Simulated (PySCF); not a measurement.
Gas-phase reaction: 2 SnH₃Cl + 2 Br₂ = 2 SnBr₂ + Cl₂ + 6 H

Computed with PySCF and rigid-rotor harmonic-oscillator thermochemistry at 1 bar. † marks an energy on the PBE0/def2-TZVP geometry and frequencies. CCSD(T) freezes the core. Open shells (unrestricted): H (multiplicity 2); the rest are closed-shell singlets. B3LYP is the form with VWN-RPA correlation. Sn: scalar-relativistic def2 core potential, no spin-orbit coupling. Br: all electrons, no relativistic terms. SnH₃Cl: computed as isolated molecules; such fragments, hydroxides, amides, oligomers or adducts are transient or little studied in the gas. CCSD(T) isn't extrapolated to the basis-set limit; its ΔH°(298 K) is 979.8 kJ in def2-SVP and 1034.7 kJ in def2-TZVPP. The harmonic model lacks anharmonicity and excited electronic states, which grow with temperature; levels with a mode under 35 cm⁻¹ are left out. Soft modes under 120 cm⁻¹ make the harmonic entropy rough for SnBr₂.

ΔH° and ΔS° at 298 K: B3LYP/def2-TZVP† 996 kJ, 527 J/K; BLYP/def2-TZVP† 951 kJ, 527 J/K; CCSD(T)/def2-TZVPP† 1035 kJ, 527 J/K; HF/def2-TZVP† 728 kJ, 527 J/K; M06-2X/def2-TZVP† 978 kJ, 527 J/K.

Task: With the heat capacities included, give log10 K (1 bar) at 500, 600, 800, 1200, 2000 K from B3LYP/def2-TZVP†, BLYP/def2-TZVP†, CCSD(T)/def2-TZVPP†, HF/def2-TZVP†, M06-2X/def2-TZVP†.

Result: 
| T (K) | B3LYP/def2-TZVP† | BLYP/def2-TZVP† | CCSD(T)/def2-TZVPP† | HF/def2-TZVP† | M06-2X/def2-TZVP† |
|---|---|---|---|---|---|
| 500 | -76.1 | -71.5 | -80.2 | -48.1 | -74.3 |
| 600 | -58.5 | -54.6 | -61.9 | -35.2 | -57.0 |
| 800 | -36.4 | -33.5 | -38.9 | -18.9 | -35.2 |
| 1200 | -14.1 | -12.2 | -15.8 | -2.5 | -13.4 |
| 2000 | 3.8 | 4.9 | 2.8 | 10.8 | 4.2 |
